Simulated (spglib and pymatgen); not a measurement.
Space group Pm-3m (No. 221); a = b = c = 3.8405 Å, α = β = γ = 90.00°

```tsv
atom	site	symmetry	x	y	z
Rh	3d	4/mm.m	0.0000	0.0000	0.5000
Pt	1b	m-3m	0.5000	0.5000	0.5000
```

Q: Generate every atomic position in the conventional cell.

A: 4 atoms, in fractional coordinates:

| atom | x | y | z |
|---|---|---|---|
| Rh | 0.0000 | 0.0000 | 0.5000 |
| Rh | 0.0000 | 0.5000 | 0.0000 |
| Rh | 0.5000 | 0.0000 | 0.0000 |
| Pt | 0.5000 | 0.5000 | 0.5000 |

Coordinates from mp-974370 of the Materials Project (computed, not measured). Worked out with spglib and pymatgen to 0.01 Å.
